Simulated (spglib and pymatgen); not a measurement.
Space group Fm-3m (No. 225); a = b = c = 6.6841 Å, α = β = γ = 90.00°

```csv
atom,site,symmetry,x,y,z
Tl,4a,m-3m,0.0000,0.0000,0.0000
Br,4b,m-3m,0.5000,0.5000,0.5000
```

Question: How many optical modes are there at Γ, of which symmetry, and which show in IR and Raman spectra?

Answer: Point group m-3m, 2 atoms in the primitive cell, 6 modes. Γ = 2T1u. Acoustic: T1u. IR active: T1u. Raman active: none. Silent: none. (Labels as in phonopy's character tables, standard setting.)

Coordinates from mp-568560 of the Materials Project (computed, not measured). By spglib and pymatgen, symprec 0.01 Å.
